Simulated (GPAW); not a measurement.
GPAW run on CoGa (P1, 2 atoms in the cell): self-consistent single point.

Level of theory: PBE, GPAW PAW datasets PBE (gpaw-data 1.0.1) (plane waves; GPAW).

The change in words: atoms moved at random. Reference geometry:
```
CELL_PARAMETERS angstrom
      2.88000     0.00000     0.00000
      0.00000     2.88000     0.00000
      0.00000     0.00000     2.88000
ATOMIC_POSITIONS crystal
  Ga 0.50000 0.50000 0.50000
  Co 0.00000 0.00000 0.00000
```

Reference input (self-consistent single point, DFT PBE, plane waves, GPAW PAW datasets PBE (gpaw-data 1.0.1)): mode = pw; ecut = 850 eV; xc = PBE; kpts = 8 8 8; mesh shift (steps) = 0 0 0; occupations.name = fermi-dirac; occupations.width = 0.1 eV; nbands = -10; convergence.density = 1e-05 e/electron; convergence.energy = 1e-05 eV/electron; symmetry.symmorphic = false; symmetry.tolerance = 0.0005. This run's input differs from it in these lines:

```diff
@@ -8,4 +8,4 @@
                     [0.000000, 0.000000, 2.880000]],
-              positions=[[1.440000, 1.440000, 1.440000],
-                         [0.000000, 0.000000, 0.000000]],
+              positions=[[1.493539, 1.417476, 1.460428],
+                         [-0.053539, 0.022524, -0.020428]],
               pbc=True)
```

Output, abridged:

```
     iter     time        total  log10-change:
                         energy   eigst   dens
iter:   1 --:--:--   -12.263980
iter:   2 --:--:--   -11.962002   -1.25  -1.12
iter:   3 --:--:--   -11.733827   -1.54  -1.21
iter:   4 --:--:--   -11.676691   -2.83  -1.29
iter:   5 --:--:--   -11.657050   -2.28  -1.58
iter:   6 --:--:--   -11.652154   -3.23  -2.07
iter:   7 --:--:--   -11.650297   -3.91  -2.21
iter:   8 --:--:--   -11.650310   -5.29  -3.07
iter:   9 --:--:--   -11.650241c  -5.44  -3.15
iter:  10 --:--:--   -11.650240c  -7.02  -3.89
iter:  11 --:--:--   -11.650240c  -8.11c -4.08
iter:  12 --:--:--   -11.650242c  -6.56  -4.08
iter:  13 --:--:--   -11.650240c  -7.47c -4.37
iter:  14 --:--:--   -11.650241c  -7.61c -4.49
iter:  15 --:--:--   -11.650241c  -8.48c -4.79
iter:  16 --:--:--   -11.650240c  -8.89c -4.90
iter:  17 --:--:--   -11.650240c  -9.86c -5.05c
Converged after 17 iterations.

Dipole moment: (1.004536, -0.427138, 0.387549) |e|*Ang

Energy contributions relative to reference atoms: (reference = -90787.381435)

Kinetic:        +34.738709
Potential:      -27.741998
External:        +0.000000
XC:             -18.583195
Entropy (-ST):   -0.041814
Local:           -0.042849
SIC:             +0.000000
--------------------------
Free energy:    -11.671147
Extrapolated:   -11.650240

Showing only first 2 kpts
 Kpt  Band  Eigenvalues  Occupancy
  0     4      9.74176    1.99840
  0     5      9.74435    1.99836
  0     6     15.69209    0.00000
  0     7     15.69500    0.00000

  1     4      9.56212    1.99974
  1     5      9.74611    1.99833
  1     6     13.83661    0.00000
  1     7     16.20823    0.00000

Fermi level: 10.45504

No gap
No difference between direct/indirect transitions
Energy (eV): -11.65024

Forces in eV/Ang:
  0 Ga   -0.69980    0.30736   -0.27923
  1 Co    0.69915   -0.30710    0.27900

Stress tensor:
    -0.019134     0.005643    -0.005126
     0.005643    -0.023716     0.002242
    -0.005126     0.002242    -0.023901
Stress (GPa, Voigt): [-3.0656 -3.7997 -3.8294  0.3592 -0.8212  0.9041]
```

The run converged in 17 iterations. GPAW prints stress with tension positive. Against the reference run the free energy rises by 24.7 meV/atom, the pressure goes from 2.28 to 3.56 GPa and the largest force goes from 0.000 to 0.814 eV/Å.

The starting cell has typed, rounded lattice constants, without a prior relaxation at this level. For this run, on top of that: atoms moved at random. Spin polarisation is off. With a pressure of about 4 GPa the cell is away from its equilibrium volume at this level.

Cost on one core of a shared machine: roughly 80 s.
